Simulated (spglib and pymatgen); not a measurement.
Space group P-1 (No. 2); a = 6.965 Å, b = 7.830 Å, c = 7.987 Å, α = 89.86°, β = 81.68°, γ = 63.75°

| atom | site | symmetry | x | y | z |
|---|---|---|---|---|---|
| K | 2i | 1 | 0.2930 | 0.2616 | 0.8272 |
| Cr | 2i | 1 | 0.7385 | 0.2050 | 0.1645 |
| Cr | 2i | 1 | 0.2707 | 0.4979 | 0.3323 |
| Co | 1b | -1 | 0.0000 | 0.0000 | 0.5000 |
| H | 2i | 1 | 0.1935 | 0.0812 | 0.2249 |
| H | 2i | 1 | 0.2581 | 0.1523 | 0.3830 |
| O | 2i | 1 | 0.1486 | 0.7197 | 0.4147 |
| O | 2i | 1 | 0.2783 | 0.3454 | 0.4753 |
| O | 2i | 1 | 0.5455 | 0.4435 | 0.2432 |
| O | 2i | 1 | 0.9561 | 0.2160 | 0.0732 |
| O | 2i | 1 | 0.7943 | 0.0605 | 0.3221 |
| O | 2i | 1 | 0.2445 | 0.0421 | 0.3338 |
| O | 2i | 1 | 0.1519 | 0.4689 | 0.1822 |
| O | 2i | 1 | 0.6324 | 0.1281 | 0.0323 |

Primitive lattice vectors (Å):
```
 6.9648   0.0000   0.0000
 3.4632   7.0223   0.0000
 1.1561  -0.5476   7.8838
```

Q: Compute the reciprocal basis b1, b2, b3 (a_i·b_j = 2π δ_ij).

A: rows in 1/Å:
```
 0.9021  -0.4449  -0.1632
 0.0000   0.8947   0.0621
 0.0000   0.0000   0.7970
```

Zone volume 0.6433 Å⁻³.

Q: Reduce the Γ-centred 6×6×4 Monkhorst–Pack mesh by symmetry and time reversal: how many points are left?

A: 76 of 144.

Coordinates from mp-601334 of the Materials Project (computed, not measured). By spglib and pymatgen, symprec 0.01 Å.
